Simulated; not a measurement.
**Input and output of a self-consistent single point for TiO2 (Pbca, 24 atoms in the cell) (unnamed code)**

Level of theory: PBE, PAW files (plane waves; the unnamed code).

Input:

Input for the unnamed code:
```yaml
# TiO2
crystal:
  lattice:
    - [5.037384, 0.000000, 0.000000]
    - [0.000000, 8.994686, 0.000000]
    - [0.000000, 0.000000, 5.340657]
  atoms:
    - { symbol: Ti, position: [0.137910, 0.371030, 0.402580] }
    - { symbol: Ti, position: [0.862090, 0.628970, 0.597420] }
    - { symbol: Ti, position: [0.362090, 0.628970, 0.902580] }
    - { symbol: Ti, position: [0.637910, 0.371030, 0.097420] }
    - { symbol: Ti, position: [0.637910, 0.128970, 0.597420] }
    - { symbol: Ti, position: [0.362090, 0.871030, 0.402580] }
    - { symbol: Ti, position: [0.862090, 0.871030, 0.097420] }
    - { symbol: Ti, position: [0.137910, 0.128970, 0.902580] }
    - { symbol: O, position: [0.464710, 0.269710, 0.389990] }
    - { symbol: O, position: [0.535290, 0.730290, 0.610010] }
    - { symbol: O, position: [0.035290, 0.730290, 0.889990] }
    - { symbol: O, position: [0.964710, 0.269710, 0.110010] }
    - { symbol: O, position: [0.964710, 0.230290, 0.610010] }
    - { symbol: O, position: [0.035290, 0.769710, 0.389990] }
    - { symbol: O, position: [0.535290, 0.769710, 0.110010] }
    - { symbol: O, position: [0.464710, 0.230290, 0.889990] }
    - { symbol: O, position: [0.816630, 0.010480, 0.851190] }
    - { symbol: O, position: [0.183370, 0.989520, 0.148810] }
    - { symbol: O, position: [0.683370, 0.989520, 0.351190] }
    - { symbol: O, position: [0.316630, 0.010480, 0.648810] }
    - { symbol: O, position: [0.316630, 0.489520, 0.148810] }
    - { symbol: O, position: [0.683370, 0.510480, 0.851190] }
    - { symbol: O, position: [0.183370, 0.510480, 0.648810] }
    - { symbol: O, position: [0.816630, 0.489520, 0.351190] }
kpoints:
  mp_grid: { grid: [3, 2, 3] }
hamiltonian:
  xc: pbe
  pseudopotentials: { paw: { folder: ./paw }, kind: paw }
scf:
  occupations: { method: fixed }
output:
  forces: true
  eigenvalues: true
  stress: true
```

Output, abridged:

```
WARN basis.ecutwfc = 420 eV, the default
WARN dft: RAYON_NUM_THREADS=1 ignored (pool sized by the plan → 1); use --threads N
Pseudopotentials: kind: paw
Pseudopotential: Ti, paw, valence charge 12
Pseudopotential: O, paw, valence charge 6
Crystal: 24 atoms, lattice volume = 241.983 Å³
Basis set: ecut = 420 eV, 4719 PW (Γ), exchange–correlation on 72×128×72 points (8 copies of the dense FFT grid, shifted against one another)
Bands: 120, of which v1, the nominal top of the filled ones, is band 96 counted from 1 (95 counted from 0)
Symmetry: 8 space group operations
Space group: Pbca (ITA 61), of the structure as read, at distance tolerance 6.2e-5 Å
k-points: 8 of 18
Initial density: superposition of atomic densities (chi_scale 0.1, normalization cell, long waves kept (reshape's long-wave potential 0.00 eV rms))
Initial wavefunctions: pseudopotential atomic-orbital guess
Eigensolver: davidson
Functional: x = pbe(κ = 0.804, μ = 0.2195149727645171), c = pbe(β = 0.06672455060314922)
SCF iter   1: F=—  HF=-29110.358108 eV  |F-HF|=—  |Δ(HF+E_count)|=         —  Δρ=7.25e-2  dr2=1.24e1  ethr=3.10e-3  ⟨swp⟩=3.0  Hψ=2763  notcnv=0  defer=136
all-band conjugate gradients solve this SCF's bands
preconditioner: auto → Resta (q_TF=auto, 2.625 Å⁻¹)
SCF iter   2: F=—  HF=-29108.816387 eV  |F-HF|=—  |Δ(HF+E_count)|=    1.54e0  Δρ=3.94e-2  dr2=3.50e0  ethr=3.10e-3  ⟨swp⟩=2.0  Hψ=1660  notcnv=0  defer=136
SCF iter   3: F=—  HF=-29108.463554 eV  |F-HF|=—  |Δ(HF+E_count)|=   3.53e-1  Δρ=2.30e-2  dr2=1.44e0  ethr=1.82e-3  ⟨swp⟩=2.0  Hψ=1264  notcnv=0  defer=137
SCF iter   4: F=—  HF=-29108.335515 eV  |F-HF|=—  |Δ(HF+E_count)|=   1.28e-1  Δρ=5.32e-3  dr2=7.77e-2  ethr=7.49e-4  ⟨swp⟩=2.0  Hψ=1423  notcnv=0  defer=137
SCF iter   5: F=—  HF=-29108.366798 eV  |F-HF|=—  |Δ(HF+E_count)|=   3.13e-2  Δρ=2.13e-3  dr2=1.10e-2  ethr=4.05e-5  ⟨swp⟩=2.1  Hψ=1367  notcnv=0  defer=176
SCF iter   6: F=—  HF=-29108.373638 eV  |F-HF|=—  |Δ(HF+E_count)|=   6.84e-3  Δρ=1.90e-3  dr2=7.89e-3  ethr=5.71e-6  ⟨swp⟩=2.0  Hψ=1387  notcnv=0  defer=176
SCF iter   7: F=—  HF=-29108.373147 eV  |F-HF|=—  |Δ(HF+E_count)|=   4.91e-4  Δρ=2.69e-4  dr2=1.28e-4  ethr=4.11e-6  ⟨swp⟩=2.0  Hψ=1252  notcnv=0  defer=175
SCF iter   8: F=—  HF=-29108.373358 eV  |F-HF|=—  |Δ(HF+E_count)|=   2.11e-4  Δρ=5.08e-5  dr2=7.14e-6  ethr=6.68e-8  ⟨swp⟩=2.0  Hψ=1329  notcnv=0  defer=142
SCF iter   9: F=—  HF=-29108.373310 eV  |F-HF|=—  |Δ(HF+E_count)|=   4.77e-5  Δρ=1.18e-5  dr2=4.16e-7  ethr=3.72e-9  ⟨swp⟩=2.0  Hψ=1360  notcnv=0  defer=142
SCF iter  10: F=-29108.373310 eV  HF=-29108.373310 eV  |F-HF|=3.91e-9  |Δ(HF+E_count)|=   1.21e-7  Δρ=3.15e-6  dr2=3.10e-8  ethr=5.21e-11  ⟨swp⟩=10.9  Hψ=4285  notcnv=0
SCF 1 converged in 10 iterations: F = -29108.373310 eV  dr2 = 3.10e-8
SCF converged after 10 iterations
Free energy (F): -29108.373310 eV
Harris-Foulkes:  -29108.373310 eV  (|F-HF|=3.91e-9)
Internal energy: -29108.373310 eV  (E = F + TS)
E sigma→0 (E₀):  -29108.373310 eV
Fermi energy:    9.094531 eV
--- Per-component energies (eV) ---
  E_band       = -1502.083041
  E_kinetic    = 4971.084020
  E_local      = -13064.642330  (includes V_loc(G=0)·N_el)
  E_nonlocal   = 1301.452954
  E_hartree    = 5002.041725
  E_xc         = -2091.802204
  E_vxc        = -2648.400463  (∫ρ·V_xc dr)
  E_paw        = -10930.413317  (= ΣΔE_a)
  E_vpaw       = -2065.665014  (= ΣTr[D̂ρ^β])
  E_aug_tail   = 0.011868  (compensation charges beyond the density's cutoff)
  E_ewald      = -14296.106025
  E_smearing   = -0.000000  (= −TS)
  E_closure    = 0.000000  (closes the sum)
  Σ components = -29108.373310   (vs F -29108.373310, Δ=0.00e0)
--- Forces (eV/Å), atoms counted from 1 ---
  atom   1  Ti     0.04796268    -0.19378789    -0.00764787
  atom   2  Ti    -0.04796268     0.19378789     0.00764787
  atom   3  Ti    -0.04796268     0.19378789    -0.00764787
  atom   4  Ti     0.04796268    -0.19378789     0.00764787
  atom   5  Ti     0.04796268     0.19378789     0.00764787
  atom   6  Ti    -0.04796268    -0.19378789    -0.00764787
  atom   7  Ti    -0.04796268    -0.19378789     0.00764787
  atom   8  Ti     0.04796268     0.19378789    -0.00764787
  atom   9  O      0.11077380    -0.15615058     0.00391747
  atom  10  O     -0.11077380     0.15615058    -0.00391747
  atom  11  O     -0.11077380     0.15615058     0.00391747
  atom  12  O      0.11077380    -0.15615058    -0.00391747
  atom  13  O      0.11077380     0.15615058    -0.00391747
  atom  14  O     -0.11077380    -0.15615058     0.00391747
  atom  15  O     -0.11077380    -0.15615058    -0.00391747
  atom  16  O      0.11077380     0.15615058     0.00391747
  atom  17  O     -0.41013771    -0.20779140    -0.25365722
  atom  18  O      0.41013771     0.20779140     0.25365722
  atom  19  O      0.41013771     0.20779140    -0.25365722
  atom  20  O     -0.41013771    -0.20779140     0.25365722
  atom  21  O     -0.41013771     0.20779140     0.25365722
  atom  22  O      0.41013771    -0.20779140    -0.25365722
  atom  23  O      0.41013771    -0.20779140     0.25365722
  atom  24  O     -0.41013771     0.20779140    -0.25365722
  max |Σ_I F_I| component: 5.55e-17 eV/Å
--- Stress (GPa, compression-positive) ---
       22.155062       0.000000       0.000000
        0.000000      21.786660       0.000000
        0.000000       0.000000      21.097875
  P = ⅓ Tr σ = 21.6799 GPa (216.799 kbar)
  The stress holds the Pulay correction. Without it, at fixed plane waves, as pw.x and ABINIT print it: P = 21.2401 GPa
--- Band table (eV; the first three rows and the last of 8) ---
  k-point 0: bands = ["-47.0776", "-47.0644", "-47.0471", "-47.0339", "-47.0322", "-47.0319", "-47.0064", "-47.0060", "-23.6615", "-23.6144", "-23.6124", "-23.6063", "-23.5779", "-23.5133", "-23.4986", "-23.4375", "-23.4198", "-23.3882", "-23.3872", [...]
  k-point 1: bands = ["-47.0705", "-47.0618", "-47.0544", "-47.0530", "-47.0227", "-47.0174", "-47.0108", "-47.0089", "-23.6535", "-23.6259", "-23.6213", "-23.6132", "-23.5442", "-23.4986", "-23.4878", "-23.4617", "-23.4294", "-23.4007", "-23.3881", [...]
  k-point 2: bands = ["-47.0723", "-47.0723", "-47.0392", "-47.0392", "-47.0321", "-47.0321", "-47.0062", "-47.0062", "-23.6481", "-23.6481", "-23.5996", "-23.5996", "-23.5529", "-23.5529", "-23.4654", "-23.4654", "-23.3974", "-23.3974", "-23.3878", [...]
  k-point 7: bands = ["-47.0584", "-47.0584", "-47.0494", "-47.0494", "-47.0246", "-47.0246", "-47.0174", "-47.0174", "-23.6379", "-23.6379", "-23.6171", "-23.6171", "-23.5382", "-23.5382", "-23.4952", "-23.4952", "-23.4141", "-23.4141", "-23.3914", [...]
```

The run converged in 10 iterations.

The starting cell comes from a database of computed structures (which also holds hypothetical and non-ambient phases and stackings), without a prior relaxation at this level. Its lattice was rescaled by a random factor within 2.5 % of one. With a pressure of about 22 GPa the cell is away from its equilibrium volume at this level. The unnamed code's pressure includes its estimate of the finite-basis (Pulay) stress.
